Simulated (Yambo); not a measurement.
Yambo run on AgBr (space group P2_1/m, No. 11, within 0.06 Å of Fm-3m). The wavefunctions come from this Quantum ESPRESSO step (LDA, PseudoDojo standard norm-conserving files, scalar-relativistic):

```
&CONTROL
  calculation = 'nscf'
  pseudo_dir = './pseudo'
  outdir = './out'
/
&SYSTEM
  ibrav = 0
  nat = 4
  ntyp = 2
  ecutwfc = 86.0
  ecutrho = 344.0
  occupations = 'fixed'
  force_symmorphic = .true.
  nbnd = 117
/
&ELECTRONS
  conv_thr = 4e-09
  diago_full_acc = .true.
  diago_thr_init = 1e-08
/
ATOMIC_SPECIES
Br 79.9040 Br.upf
Ag 107.8682 Ag.upf
CELL_PARAMETERS angstrom
  3.949517221000   0.000000000000   0.044412967000
  0.000000000000   3.949895908000   0.000000000000
 -0.049021370000   0.000000000000   5.579308317000
ATOMIC_POSITIONS crystal
Br   0.250967760800   0.250000000000   0.750292535300
Br   0.749032239200   0.750000000000   0.249707464700
Ag   0.751468472400   0.750000000000   0.749589450100
Ag   0.248531527600   0.250000000000   0.250410549900
K_POINTS automatic
4 4 2 0 0 0
```

Yambo input:

```
rim_cut
gw0
dyson
el_el_corr
HF_and_locXC
ppa
em1d
RandQpts= 1000000
RandGvec= 1 Ry
EXXRLvcs= 86 Ry
VXCRLvcs= 344 Ry
Chimod= "HARTREE"
% BndsRnXp
 9 | 116 |
%
NGsBlkXp= 6 Ry
% LongDrXp
 1.0 | 1.0 | 1.0 |
%
PPAPntXp= 27.2114 eV
% GbndRnge
 1 | 116 |
%
GTermKind= "BG"
DysSolver= "n"
ExtendOut
% QPkrange
 1 | 1 | 26 | 27 |
 2 | 2 | 26 | 27 |
 6 | 6 | 26 | 27 |
 13 | 13 | 26 | 27 |
 14 | 14 | 26 | 27 |
 17 | 17 | 26 | 27 |
 18 | 18 | 26 | 27 |
%
```

k points by index: 1 = Γ, 2 = (0, 0, -0.5), 6 = (0, -0.5, -0.5), 13 = (-0.5, 0, 0), 14 = (-0.5, 0, -0.5), 17 = (-0.5, -0.5, 0), 18 = (-0.5, -0.5, -0.5).

The o-*.qp file then holds:

```
#    K-point    Band    Eo [eV]    E [eV]    E-Eo [eV]    Vxc [eV]    Vnlxc [eV]    Sc|Eo [eV]    Sc|E [eV]    dSc/dw|Eo [eV]    Re(Z)    Im(Z)
#
    1    26    -2.239380    -2.855137    -0.615757    -13.31445    -16.72099    2.639595    2.790778    -6.678299    0.802930    -0.002796
    1    27    0.374878    1.106387    0.731509    -11.49766    -7.122477    -3.491420    -3.643678    -5.663185    0.827732    -0.001083
    2    26    -1.924409    -2.573034    -0.648625    -20.15723    -24.79483    3.823169    3.988968    -6.954730    0.796443    -0.846170E-3
    2    27    3.245751    4.000741    0.754991    -13.80355    -9.413972    -3.467669    -3.634590    -6.015191    0.818962    -0.001499
    6    26    -0.001018    -0.636906    -0.635887    -19.82120    -23.95498    3.342842    3.497894    -6.633948    0.803990    -0.001242
    6    27    3.254974    3.792754    0.537781    -9.678315    -5.229606    -3.803133    -3.910929    -5.453387    0.833049    -0.001065
    13    26    -0.134174    -0.787118    -0.652945    -19.77375    -24.02389    3.437249    3.597187    -6.664213    0.803272    -0.001276
    13    27    4.746450    5.375822    0.629372    -10.24877    -5.408051    -4.080298    -4.211350    -5.665233    0.827681    -0.001018
    14    26    0.000000    -0.633879    -0.633879    -19.83119    -23.96314    3.343470    3.498070    -6.635594    0.803951    -0.001234
    14    27    3.247979    3.785298    0.537320    -9.677017    -5.229738    -3.802189    -3.909959    -5.456956    0.832958    -0.909423E-3
    17    26    -2.577374    -3.495664    -0.918289    -24.32802    -31.10627    5.596524    5.859958    -7.802894    0.777142    -0.002721
    17    27    1.153833    2.032876    0.879043    -12.03127    -7.311434    -3.655726    -3.840796    -5.728389    0.826094    -0.001091
    18    26    -1.866325    -2.509898    -0.643573    -19.89235    -24.48136    3.782776    3.945429    -6.871631    0.798363    -0.004222
    18    27    3.735294    4.588777    0.853483    -14.01013    -9.336753    -3.629484    -3.819889    -6.069946    0.817615    -0.001179
```
(The two width columns are left out.) Convergence of these settings isn't established.

Spin-orbit coupling is not included.

Geometry relaxed with LDA.

This is not the ordinary phase of the substance; no match was found in the copy of COD used, and its stability was not checked.
